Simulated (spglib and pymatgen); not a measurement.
Space group P-1 (No. 2); a = 5.569 Å, b = 8.122 Å, c = 9.725 Å, α = 80.00°, β = 88.06°, γ = 75.12°

```
atom  site  symmetry       x       y       z
----  ----  --------  ------  ------  ------
Yb      2i         1  0.3105  0.8295  0.0099
Cu      2i         1  0.6036  0.4036  0.3011
Cu      1c        -1  0.0000  0.5000  0.0000
Te      2i         1  0.1720  0.1633  0.2353
Te      2i         1  0.1981  0.2427  0.7559
Cl      2i         1  0.2533  0.4547  0.4187
Cl      2i         1  0.7214  0.1438  0.4252
O       2i         1  0.4261  0.0510  0.8585
O       2i         1  0.8682  0.3547  0.1790
O       2i         1  0.0526  0.0197  0.1373
O       2i         1  0.3249  0.3053  0.1015
O       2i         1  0.0297  0.6747  0.1054
O       2i         1  0.5532  0.6360  0.2194
```

Primitive lattice vectors (Å):
```
5.5694  0.0000  0.0000
2.0857  7.8496  0.0000
0.3285  1.6594  9.5770
```

Question: Compute the reciprocal basis b1, b2, b3 (a_i·b_j = 2π δ_ij).

Answer: rows in 1/Å:
```
 1.1282  -0.2998   0.0132
 0.0000   0.8004  -0.1387
 0.0000   0.0000   0.6561
```

Zone volume 0.5925 Å⁻³.

Question: How many irreducible k-points remain of a Γ-centred 4×4×4 mesh, with time reversal?

Answer: 36 of 64.

Coordinates from mp-1191603 of the Materials Project (computed, not measured). (spglib and pymatgen; tolerance 0.01 Å.)
